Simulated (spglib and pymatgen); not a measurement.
Space group P4₂/n, origin choice 1 (No. 86); a = b = 10.174 Å, c = 5.196 Å, α = β = γ = 90.00°

```
atom  site  symmetry       x       y       z
----  ----  --------  ------  ------  ------
Ta      8g         1  0.1460  0.0186  0.2258
Ta      8g         1  0.0860  0.3995  0.0313
Ta      8g         1  0.2136  0.6871  0.0145
Si      8g         1  0.2050  0.0302  0.7192
```

Q: List the strongest reflections for Ag Kα radiation (λ = 0.560885 Å).

A: Simulated powder pattern, Ag Kα, λ = 0.560885 Å (kinematic, ideal powder, no thermal factors, no anomalous dispersion; the 30 strongest lines at most, above 1 %, up to 2θ = 30°):

| 2θ (°) | d (Å) | I/Imax (%) | hkl |
|---|---|---|---|
| 8.85 | 3.635 | 16 | (201) |
| 11.77 | 2.735 | 44 | (311)+(131) |
| 12.99 | 2.480 | 100 | (231)+(321) |
| 13.18 | 2.444 | 55 | (112) |
| 13.43 | 2.398 | 36 | (330) |
| 13.92 | 2.314 | 16 | (202) |
| 14.10 | 2.285 | 16 | (401) |
| 14.16 | 2.275 | 35 | (240)+(420) |
| 14.46 | 2.229 | 75 | (411)+(141) |
| 15.30 | 2.106 | 25 | (222) |
| 15.95 | 2.021 | 17 | (132)+(312) |
| 16.16 | 1.995 | 18 | (510)+(150) |
| 20.29 | 1.592 | 21 | (611)+(161) |
| 21.19 | 1.525 | 7.0 | (133)+(313) |
| 21.86 | 1.479 | 9.6 | (442) |
| 21.90 | 1.476 | 17 | (323)+(233) |
| 22.33 | 1.449 | 19 | (352)+(532) |
| 22.48 | 1.439 | 24 | (550)+(170) |
| 22.78 | 1.420 | 12 | (602) |
| 22.82 | 1.418 | 20 | (413)+(143) |
| 23.48 | 1.378 | 6.6 | (423)+(243) |
| 23.66 | 1.368 | 9.3 | (622)+(262) |
| 23.77 | 1.362 | 6.7 | (641)+(461) |
| 23.99 | 1.350 | 9.4 | (271)+(721) |
| 24.94 | 1.299 | 8.8 | (004) |
| 25.04 | 1.294 | 6.1 | (371)+(731) |
| 25.75 | 1.259 | 20 | (552)+(172) |
| 26.15 | 1.240 | 8.2 | (642)+(462) |
| 27.96 | 1.161 | 8.6 | (831)+(381) |
| 28.43 | 1.142 | 11 | (334)+(802) |

Coordinates from mp-568646 of the Materials Project (computed, not measured). By spglib and pymatgen, symprec 0.01 Å.
